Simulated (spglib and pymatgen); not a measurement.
Simulated powder pattern, Cu Kα, λ = 1.54184 Å (kinematic, ideal powder, no thermal factors, no anomalous dispersion; the 14 strongest lines at most, above 1 %, up to 2θ = 90°):

```csv
2θ (°),I/Imax (%)
20.15,1.7
29.72,7.9
35.28,2.9
40.97,25
44.06,27
46.78,100
57.66,1.3
59.93,1.3
61.72,14
74.61,15
82.99,17
88.83,2.4
```

Pick the candidate that matches the pattern.
(A) TiNi, Pmma (No. 51), a = 4.0860 Å, b = 2.8562 Å, c = 4.5868 Å, α = β = γ = 90.00°
(B) Be3Rh, I4/mmm (No. 139), a = b = 3.2327 Å, c = 7.2747 Å, α = β = γ = 90.00°
(C) Ni3Rh, P6₃/mmc (No. 194), a = b = 5.0878 Å, c = 4.1109 Å, α = β = 90.00°, γ = 120.00°
(D) FeNi3, I4/mmm (No. 139), a = b = 3.5340 Å, c = 7.0792 Å, α = β = γ = 90.00°

C, Ni3Rh, P6₃/mmc (No. 194), a = b = 5.0878 Å, c = 4.1109 Å, α = β = 90.00°, γ = 120.00°

Other candidates: FeNi3, DFT-relaxed, Materials Project mp-1007855; TiNi, DFT-relaxed, Materials Project mp-603347; Be3Rh, DFT-relaxed, Materials Project mp-1183411.

The structure is the DFT-relaxed one (GGA, GGA+U or r2SCAN) of Materials Project entry mp-1186347. Analysis: spglib and pymatgen, 0.01 Å.
